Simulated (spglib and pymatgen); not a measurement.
# LuNi$_{4}$B in P6/mmm

Space group P6/mmm (No. 191); a = 4.933 Å, b = 4.933 Å, c = 6.936 Å, α = 90.00°, β = 90.00°, γ = 120.00°

```csv
atom,site,symmetry,x,y,z
Lu,1a,6/mmm,0.0000,0.0000,0.0000
Lu,1b,6/mmm,0.0000,0.0000,0.5000
Ni,2c,-6m2,0.3333,0.6667,0.0000
Ni,6i,2mm,0.5000,0.5000,0.2928
B,2d,-6m2,0.3333,0.6667,0.5000
```

All Lu atoms are moved by 0.15 Å along [001], the rest is kept.

Which space group has the crystal after this change?

Hexagonal, point group 6mm (order 12, from 24), Pearson symbol hP12. Sites in one of the equivalent settings:

Space group P6mm (No. 183); a = b = 4.933 Å, c = 6.936 Å, α = β = 90.00°, γ = 120.00°

```
atom  site  symmetry       x       y       z
----  ----  --------  ------  ------  ------
Lu      1a       6mm  0.0000  0.0000  0.0216
Lu      1a       6mm  0.0000  0.0000  0.5216
Ni      2b       3m.  0.3333  0.6667  0.0000
Ni      3c       2mm  0.5000  0.5000  0.7072
Ni      3c       2mm  0.5000  0.5000  0.2928
B       2b       3m.  0.3333  0.6667  0.5000
```

The structure is the DFT-relaxed one (GGA, GGA+U or r2SCAN) of Materials Project entry mp-1101842. Analysis: spglib and pymatgen, 0.01 Å.
